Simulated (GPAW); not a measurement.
Worked example: self-consistent single point of CdF2 (P1, 3 atoms in the cell) in GPAW.

Level of theory: PBE, GPAW PAW datasets PBE (gpaw-data 1.0.1) (plane waves; GPAW).

The change in words: atoms moved at random. Reference geometry:
```
CELL_PARAMETERS angstrom
      0.00000     2.69500     2.69500
      2.69500     0.00000     2.69500
      2.69500     2.69500     0.00000
ATOMIC_POSITIONS crystal
  Cd 0.00000 0.00000 0.00000
  F  0.25000 0.25000 0.25000
  F  0.75000 0.75000 0.75000
```

Reference input (self-consistent single point, DFT PBE, plane waves, GPAW PAW datasets PBE (gpaw-data 1.0.1)): mode = pw; ecut = 900 eV; xc = PBE; kpts = 7 7 7; mesh shift (steps) = 0 0 0; occupations.name = fermi-dirac; occupations.width = 0.05 eV; nbands = -6; convergence.forces = 0.001 eV/Å; convergence.bands = -4; symmetry.symmorphic = false; symmetry.tolerance = 0.0005. This run's input differs from it in these lines:

```diff
@@ -8,5 +8,5 @@
                     [2.695000, 2.695000, 0.000000]],
-              scaled_positions=[[0.000000, 0.000000, 0.000000],
-                                [0.250000, 0.250000, 0.250000],
-                                [0.750000, 0.750000, 0.750000]],
+              scaled_positions=[[0.005757, 0.004885, -0.009600],
+                                [0.245618, 0.251517, 0.243425],
+                                [0.748625, 0.743599, 0.766176]],
               pbc=True)
```

Log, with long lists cut:

```
     iter     time        total  log10-change:
                         energy   eigst   dens  force
iter:   1 --:--:--   -12.681038   +0.06
iter:   2 --:--:--   -12.268630   -1.49  -1.11
iter:   3 --:--:--   -11.111857   -0.44  -1.15
iter:   4 --:--:--   -11.082789   -2.27  -1.45
iter:   5 --:--:--   -11.074335   -2.55  -1.65
iter:   6 --:--:--   -11.071074c  -2.41  -2.67
iter:   7 --:--:--   -11.072910c  -2.53  -2.46
iter:   8 --:--:--   -11.070731c  -3.55  -2.55
iter:   9 --:--:--   -11.070284c  -3.29  -2.91
iter:  10 --:--:--   -11.070152c  -4.54  -3.24
iter:  11 --:--:--   -11.070151c  -6.13  -4.33c
iter:  12 --:--:--   -11.070151c  -6.57  -4.37c
iter:  13 --:--:--   -11.070151c  -6.75  -4.35c
iter:  14 --:--:--   -11.070151c  -7.76c -4.50c
iter:  15 --:--:--   -11.070151c  -6.53  -4.51c
iter:  16 --:--:--   -11.070151c  -6.59  -4.33c
iter:  17 --:--:--   -11.070151c  -8.26c -4.75c -2.64
iter:  18 --:--:--   -11.070151c  -7.84c -4.95c -3.28c
Converged after 18 iterations.

Dipole moment: (0.277264, 0.225650, -0.598373) |e|*Ang

Energy contributions relative to reference atoms: (reference = -157601.279907)

Kinetic:        +37.532180
Potential:      -33.122523
External:        +0.000000
XC:             -15.474941
Entropy (-ST):   -0.000000
Local:           -0.004868
SIC:             +0.000000
--------------------------
Free energy:    -11.070151
Extrapolated:   -11.070151

Showing only first 2 kpts
 Kpt  Band  Eigenvalues  Occupancy
  0    11      1.39126    2.00000
  0    12      1.44841    2.00000
  0    13      4.92503    0.00000
  0    14     14.44544    0.00000

  1    11      1.39137    2.00000
  1    12      1.45934    2.00000
  1    13      5.64383    0.00000
  1    14     13.58345    0.00000

Fermi level: 2.92942

Gap: 3.094 eV
Transition (v -> c):
   [... lines left out ...]
Direct gap: 3.477 eV
Transition at: (s=0, k=0, n=12, [0.00, 0.00, 0.00])
Energy (eV): -11.070151

Forces in eV/Ang:
  0 Cd    0.05977    0.05724   -0.20133
  1 F     0.09445    0.19586    0.06626
  2 F    -0.15444   -0.25330    0.13568

Stress tensor:
    -0.023171     0.000741    -0.003539
     0.000741    -0.023971    -0.001948
    -0.003539    -0.001948    -0.022432
Stress (GPa, Voigt): [-3.7125 -3.8406 -3.5941 -0.3121 -0.5671  0.1187]
```

The run converged in 18 iterations. GPAW prints stress with tension positive. Against the reference run the free energy rises by 5.5 meV/atom, the largest force goes from 0.000 to 0.326 eV/Å and the gap on the mesh goes from 3.123 to 3.094 eV.

At such cutoffs GPAW's stress carries a finite-basis (Pulay) error, which enters relaxed cells too; its log prints stress with tension positive.

The starting cell has typed, rounded lattice constants, without a prior relaxation at this level. For this run, on top of that: atoms moved at random.

Cost on one core of a shared machine: roughly 5 min.
